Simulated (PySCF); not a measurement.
H5NbO5, SMILES [OH][Nb]([OH])([OH])([OH])[OH], multiplicity 1.

The structure is a stationary point at B3LYP-D3(BJ)/def2-SVP. The spin state was assumed, not searched. The def2 effective core potentials stand for the cores of Nb; spin–orbit coupling is left out. Other conformers were not sampled.

Method: PBE/def2-TZVP in PySCF.

Symmetry labels are those of the subgroup Cs that the program uses (full group Cs).

List the valence orbital energies around the gap with their symmetry. (An estimate is asked for; the answer gives what the named calculation found.)


```tsv
orbital	symmetry	energy (eV)
HOMO−7	A'	-8.61
HOMO−6	A"	-8.06
HOMO−5	A'	-7.99
HOMO−4	A"	-7.72
HOMO−3	A'	-7.43
HOMO−2	A"	-7.27
HOMO−1	A'	-7.20
HOMO	A"	-6.91
LUMO	A'	-2.41
LUMO+1	A"	-2.22
LUMO+2	A'	-0.84
LUMO+3	A'	-0.73
```
